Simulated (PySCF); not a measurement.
Gas-phase reaction: H2Te + 3 F2 = TeF6 + H2

Computed with PySCF (xtb for GFN2) and rigid-rotor harmonic-oscillator thermochemistry at 1 bar. † marks an energy on the PBE0/def2-TZVP geometry and frequencies; other levels use their own. MP2 freezes the core. All species are closed-shell singlets. Te: scalar-relativistic def2 core potential, no spin-orbit coupling. MP2 isn't extrapolated to the basis-set limit; its ΔH°(298 K) is -1346.9 kJ in def2-SVP and -1501.6 kJ in def2-TZVPP. The harmonic model lacks anharmonicity and excited electronic states, which grow with temperature; levels with a mode under 35 cm⁻¹ are left out.

ΔH° and ΔS° at 298 K: BLYP/def2-TZVP† -1329 kJ, -367 J/K; GFN2-xTB -1285 kJ, -318 J/K; HF/def2-TZVP† -1486 kJ, -367 J/K; MP2/def2-SVP† -1347 kJ, -367 J/K; PBE/def2-SVP -1249 kJ, -357 J/K; PBE0/def2-SVP† -1242 kJ, -367 J/K.

**Question.** With the heat capacities included, give log10 K (1 bar) at 1000, 1400, 1800, 2000, 2500 K from BLYP/def2-TZVP†, GFN2-xTB, HF/def2-TZVP†, MP2/def2-SVP†, PBE/def2-SVP, PBE0/def2-SVP†.

**Answer.** 
| T (K) | BLYP/def2-TZVP† | GFN2-xTB | HF/def2-TZVP† | MP2/def2-SVP† | PBE/def2-SVP | PBE0/def2-SVP† |
|---|---|---|---|---|---|---|
| 1000 | 51.0 | 51.4 | 59.2 | 51.9 | 47.3 | 46.4 |
| 1400 | 31.6 | 32.6 | 37.4 | 32.2 | 29.1 | 28.3 |
| 1800 | 20.8 | 22.3 | 25.4 | 21.3 | 19.0 | 18.3 |
| 2000 | 17.1 | 18.7 | 21.2 | 17.5 | 15.5 | 14.8 |
| 2500 | 10.4 | 12.2 | 13.7 | 10.8 | 9.2 | 8.6 |
